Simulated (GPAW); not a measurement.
# How all numerical settings together moves the magnetism of Mn3IrN, part 2 of 2

Two starts of Mn3IrN are run at each rung of all numerical settings together. Which rung is enough?

GPAW 26.7.0; PBE; plane waves with GPAW's PAW setups, scalar-relativistic.

So far, magnetization (μB): step 2 (rung 1 (280 eV, mesh 4×4×4), start ferro +++) 8.22; step 4 (rung 2 (380 eV, mesh 4×4×4), start ferro +++) 8.77; step 5 (rung 2 (380 eV, mesh 4×4×4), start ferri ++-) 3.07; step 6 (rung 3 (500 eV, mesh 6×6×6), start ferro +++) 8.69; step 7 (rung 3 (500 eV, mesh 6×6×6), start ferri ++-) 2.75.

### Step 8. Rung 4 (700 eV, mesh 8×8×8), start ferro +++

File order1.py:

```python
import json
import numpy as np
from ase import Atoms
from ase.parallel import paropen, parprint
from gpaw import GPAW

atoms = Atoms(['Mn', 'Mn', 'Mn', 'Ir', 'N'],
    cell=[[3.913, 0.0, 0.0],
         [0.0, 3.913, 0.0],
         [0.0, 0.0, 3.913]],
    scaled_positions=[[0.0, 0.5, 0.5],
         [0.5, 0.0, 0.5],
         [0.5, 0.5, 0.0],
         [0.0, 0.0, 0.0],
         [0.5, 0.5, 0.5]],
    pbc=True,
    magmoms=[3.5, 3.5, 3.5, 0.0, 0.0])
atoms.calc = GPAW(mode={'name': 'pw', 'ecut': 700},
    xc='PBE',
    kpts={'size': (8, 8, 8), 'gamma': True},
    occupations={'name': 'methfessel-paxton', 'width': 0.05},
    convergence={'density': 1e-05, 'energy': 1e-05},
    maxiter=200,
    symmetry={'tolerance': 1e-4},
    txt='order1.txt')
e = atoms.get_potential_energy(force_consistent=True)
res = {'free_energy': e, 'energy_sigma0': atoms.get_potential_energy(), 'fermi_energy': atoms.calc.get_fermi_level()}
res['moments'] = atoms.get_magnetic_moments().tolist()
res['total'] = atoms.get_magnetic_moment()
parprint('site moments (muB):', np.round(res['moments'], 3))
parprint(f"total moment: {res['total']:.3f} muB")
parprint(f'free energy: {e:.6f} eV')
atoms.calc.write('order1.gpw')
with paropen('results.json', 'w') as f:
    json.dump(res, f)
```

Command:

```sh
> OMP_NUM_THREADS=1 mpirun -n 2 gpaw python order1.py > order1.log
```

Output:

```text
site moments (muB): [ 2.758  2.758  2.758  0.207 -0.035]
total moment: 8.638 muB
free energy: -47.315436 eV

--- order1.txt ---
Input parameters:
  mode=PW(ecut=700),
  convergence={'density': 1e-05, 'energy': 1e-05},
  kpts=MonkhorstPack(size=(8, 8, 8), gamma=True),
  maxiter=200,
  occupations=Occupations(name='methfessel-paxton', width=0.05),
  symmetry=Symmetry(tolerance=0.0001),
  xc=XC(name='PBE')

[...]
|         27 |         7.619 |     1.000 |         9.730 |     1.000 |
[...]
|         37 |        10.884 |     0.000 |        12.692 |     0.000 |
|         38 |        10.884 |     0.000 |        12.844 |     0.000 |
|         39 |        12.328 |     0.000 |        14.293 |     0.000 |
|        ... |               |           |               |           |
|         49 |        26.917 |     0.000 |        27.173 |     0.000 |

No gap
No difference between direct/indirect transitions

[key lines of the parts left out:]
Free energy:     -47.315436
Converged in 14 steps
dipole moment: (-22.996800, -22.996800, -22.996800)  # |e|*Ang
Fermi level: 10.103
```

Elapsed: 1.7 min, on 2 MPI ranks of Arm Neoverse V1, shared host; peak memory 0.57 GiB.

Read from the output:

```yaml
magnetization: 8.638 μB
final_state: ferromagnetic
largest_moment: 2.758 μB
```

The largest moment moves by -0.01 μB from rung 3, at 2.3 times its CPU time.

### Step 9. Rung 4 (700 eV, mesh 8×8×8), start ferri ++-

File order2.py:

```python
import json
import numpy as np
from ase import Atoms
from ase.parallel import paropen, parprint
from gpaw import GPAW

atoms = Atoms(['Mn', 'Mn', 'Mn', 'Ir', 'N'],
    cell=[[3.913, 0.0, 0.0],
         [0.0, 3.913, 0.0],
         [0.0, 0.0, 3.913]],
    scaled_positions=[[0.0, 0.5, 0.5],
         [0.5, 0.0, 0.5],
         [0.5, 0.5, 0.0],
         [0.0, 0.0, 0.0],
         [0.5, 0.5, 0.5]],
    pbc=True,
    magmoms=[3.5, 3.5, -3.5, 0.0, 0.0])
atoms.calc = GPAW(mode={'name': 'pw', 'ecut': 700},
    xc='PBE',
    kpts={'size': (8, 8, 8), 'gamma': True},
    occupations={'name': 'methfessel-paxton', 'width': 0.05},
    convergence={'density': 1e-05, 'energy': 1e-05},
    maxiter=200,
    symmetry={'tolerance': 1e-4},
    txt='order2.txt')
e = atoms.get_potential_energy(force_consistent=True)
res = {'free_energy': e, 'energy_sigma0': atoms.get_potential_energy(), 'fermi_energy': atoms.calc.get_fermi_level()}
res['moments'] = atoms.get_magnetic_moments().tolist()
res['total'] = atoms.get_magnetic_moment()
parprint('site moments (muB):', np.round(res['moments'], 3))
parprint(f"total moment: {res['total']:.3f} muB")
parprint(f'free energy: {e:.6f} eV')
atoms.calc.write('order2.gpw')
with paropen('results.json', 'w') as f:
    json.dump(res, f)
```

Command:

```sh
> OMP_NUM_THREADS=1 mpirun -n 2 gpaw python order2.py > order2.log
```

Output:

```text
site moments (muB): [ 2.699  2.699 -2.749  0.099 -0.005]
total moment: 2.823 muB
free energy: -48.000579 eV

--- order2.txt ---
Input parameters:
  mode=PW(ecut=700),
  convergence={'density': 1e-05, 'energy': 1e-05},
  kpts=MonkhorstPack(size=(8, 8, 8), gamma=True),
  maxiter=200,
  occupations=Occupations(name='methfessel-paxton', width=0.05),
  symmetry=Symmetry(tolerance=0.0001),
  xc=XC(name='PBE')

[...]
|         26 |         7.955 |     1.000 |         8.277 |     1.000 |
[...]
|         36 |        11.546 |     0.000 |        12.451 |     0.000 |
|         37 |        11.879 |     0.000 |        12.451 |     0.000 |
|         38 |        12.289 |     0.000 |        12.660 |     0.000 |
|        ... |               |           |               |           |
|         45 |        22.682 |     0.000 |        22.901 |     0.000 |

No gap
No difference between direct/indirect transitions


[key lines of the parts left out:]
Free energy:     -48.000579
Converged in 16 steps
dipole moment: (-23.015029, -23.015029, -23.034135)  # |e|*Ang
Fermi level: 10.195
```

Run time: 3.6 min. Hardware: 2 MPI ranks; peak memory 0.73 GiB; 7.2 min of CPU time.

Numbers from this step:

| Quantity | Value |
| --- | --- |
| magnetization | 2.823 μB |
| final state | ferrimagnetic |
| largest moment | 2.749 μB |

This start lies -228.4 meV a seeded atom from the first, a change of +2.6 meV since rung 3; its largest moment is 2.75 μB.

### Step 10. Another try

An input with a fault is tried, to see how the program answers.

File run.py:

```python
import json
import numpy as np
from ase import Atoms
from ase.parallel import paropen, parprint
from gpaw import GPAW

atoms = Atoms(['Mn', 'Mn', 'Mn', 'Ir', 'N'],
    cell=[[3.913, 0.0, 0.0],
         [0.0, 3.913, 0.0],
         [0.0, 0.0, 3.913]],
    scaled_positions=[[0.0, 0.5, 0.5],
         [0.5, 0.0, 0.5],
         [0.5, 0.5, 0.0],
         [0.0, 0.0, 0.0],
         [0.5, 0.5, 0.5]],
    pbc=True,
    magmoms=[3.5, 3.5, 3.5, 0.0, 0.0])
atoms.calc = GPAW(mode={'name': 'pw', 'ecut': 700},
    xc='PBE',
    kpts={'size': (0, 8, 8), 'gamma': True},
    occupations={'name': 'methfessel-paxton', 'width': 0.1},
    convergence={'density': 1e-05, 'energy': 1e-05},
    maxiter=75,
    symmetry={'tolerance': 1e-4},
    txt='run.txt')
e = atoms.get_potential_energy(force_consistent=True)
res = {'free_energy': e, 'energy_sigma0': atoms.get_potential_energy(), 'fermi_energy': atoms.calc.get_fermi_level()}
res['moments'] = atoms.get_magnetic_moments().tolist()
res['total'] = atoms.get_magnetic_moment()
parprint('site moments (muB):', np.round(res['moments'], 3))
parprint(f"total moment: {res['total']:.3f} muB")
parprint(f'free energy: {e:.6f} eV')
atoms.calc.write('run.gpw')
with paropen('results.json', 'w') as f:
    json.dump(res, f)
```

Command:

```sh
> OMP_NUM_THREADS=1 mpirun -n 2 gpaw python run.py > run.log
```

Output:

```text
ZeroDivisionError: float division by zero
```

Run time: 12 s. Hardware: 2 MPI ranks; peak memory 0.27 GiB.

The run ended with an error.

The program's message: “ZeroDivisionError: float division by zero”

The fault put into the input: a mesh with a zero.

Each count of the mesh must be at least 1.

### Step 11. The rungs together

Ladder, by row:

| rung | cutoff (eV) | mesh | smearing (eV) | state from the first start | state from the second start | second less first (meV a seeded atom) | moment, first (μB) | moment, second (μB) | CPU time (s) |
| --- | --- | --- | --- | --- | --- | --- | --- | --- | --- |
| 1 | 280 | 4x4x4 | 0.2 | ferromagnetic | ferrimagnetic | -245 | 2.58 | 2.758 | 71.76 |
| 2 | 380 | 4x4x4 | 0.15 | ferromagnetic | ferrimagnetic | -257.2 | 2.747 | 2.791 | 113.9 |
| 3 | 500 | 6x6x6 | 0.1 | ferromagnetic | ferrimagnetic | -231 | 2.765 | 2.764 | 288.4 |
| 4 | 700 | 8x8x8 | 0.05 | ferromagnetic | ferrimagnetic | -228.4 | 2.758 | 2.749 | 638 |

### Step 12. Summary of results

```json
{"range of the moment in the table, second start": "2.75 to 2.79 μB", "range of CPU time": "72 s to 11 min", "range of the energy difference": "-257 to -228 meV a seeded atom", "first rung from which all stay within 11 meV of the last": "3"}
```

In words: From rung 3 on the result stays within 2.6 meV of the last rung, inside the margin of 11 meV set for it, at 45 % of the last rung's cost. The second start ends lower on every rung of the table; whether functional and cell give the true order is another question. The smearing is not Fermi–Dirac, so its width is no temperature.

[Logs and program files are shortened in this print: banners, set-up blocks, solver, clock and traceback lines can be left out without a mark of their own.]

[Logs are printed without paths, hosts, clocks, repeated set-up lines and the standing remarks that a program may print on its own settings, such as how far it seeks lower states.]

[Hosts, paths, dates, database ids (printed as entryN), source tags and the programs' standing remarks are cut or masked in the printed files.]

[Where a cell is said to come from a database of computed structures, the database is the Materials Project.]
